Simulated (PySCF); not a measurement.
Gas-phase reaction: 2 CHF + 3 H → 2 HF + C2H3 (vinyl)

Energies from PySCF (xtb for GFN2), thermal terms from the rigid-rotor harmonic-oscillator model, ideal gas at 1 bar. † marks an energy on the PBE0/def2-TZVP geometry and frequencies; other levels use their own. 6-31G* has spherical d functions here. Open shells (unrestricted): H (multiplicity 2), C2H3 (vinyl) (multiplicity 2); the rest are closed-shell singlets. GFN2 has no spin-polarisation term. B3LYP is the form with VWN-RPA correlation. CHF: computed as isolated molecules; such fragments, hydroxides, amides, oligomers or adducts are transient or little studied in the gas. The harmonic model lacks anharmonicity and excited electronic states, which grow with temperature; levels with a mode under 35 cm⁻¹ are left out.

ΔH° and ΔS° at 298 K: B3LYP/6-31G* -1087 kJ, -209 J/K; B3LYP/def2-TZVP† -1174 kJ, -210 J/K; GFN2-xTB -1188 kJ, -208 J/K; M06-2X/def2-TZVP† -1166 kJ, -210 J/K.

Question: With the heat capacities included, give log10 K (1 bar) at 500, 600, 1000, 1600, 2500 K from B3LYP/6-31G*, B3LYP/def2-TZVP†, GFN2-xTB, M06-2X/def2-TZVP†.

Answer: 
```tsv
T (K)	B3LYP/6-31G*	B3LYP/def2-TZVP†	GFN2-xTB	M06-2X/def2-TZVP†
500	102.5	111.6	113.0	110.7
600	83.4	91.0	92.3	90.3
1000	45.2	49.7	50.5	49.3
1600	23.5	26.3	26.8	26.0
2500	10.4	12.2	12.6	12.0
```
